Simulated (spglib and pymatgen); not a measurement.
Sm3CuGeS7: a form to analyse

A powder of Sm3CuGeS7 is hexagonal.

Simulated powder pattern, Cu Kα, λ = 1.54184 Å (kinematic, ideal powder, no thermal factors, no anomalous dispersion; the 18 strongest lines at most, above 1 %, up to 2θ = 90°):

| 2θ (°) | I/Imax (%) |
|---|---|
| 18.33 | 15 |
| 20.38 | 18 |
| 23.37 | 28 |
| 25.54 | 100 |
| 27.07 | 24 |
| 30.73 | 27 |
| 32.44 | 19 |
| 34.51 | 16 |
| 35.69 | 46 |
| 37.16 | 18 |
| 37.20 | 35 |
| 40.41 | 31 |
| 41.41 | 37 |
| 47.80 | 24 |
| 49.00 | 21 |
| 50.49 | 20 |
| 51.58 | 15 |
| 68.02 | 16 |

**Question.** Index the lines and give the lattice centring and cell parameters.

**Answer.** Centring P, a = 10.062 Å, b = 10.062 Å, c = 5.818 Å, α = 90.00°, β = 90.00°, γ = 120.00°. Lines: 18.33° (1 0 -1 1), 20.38° (2 0 -2 0), 23.37° (1 1 -2 1), 25.54° (2 0 -2 1), 27.07° (2 1 -3 0)+(1 2 -3 0), 30.73° (0002), 32.44° (1 0 -1 2), 34.51° (3 0 -3 1), 35.69° (2 2 -4 0), 37.16° (2 0 -2 2), 37.20° (3 1 -4 0)+(1 3 -4 0), 40.41° (1 3 -4 1)+(3 1 -4 1), 41.41° (2 1 -3 2)+(1 2 -3 2), 47.80° (2 2 -4 2), 49.00° (3 1 -4 2)+(1 3 -4 2), 50.49° (4 1 -5 1)+(1 4 -5 1), 51.58° (2 0 -2 3), 68.02° (1 5 -6 2)+(5 1 -6 2). The structure behind the pattern has space group P6₃ (No. 173); the lines alone need not fix it.

Structure: Materials Project mp-555978, relaxed with DFT. Worked out with spglib and pymatgen to 0.01 Å.
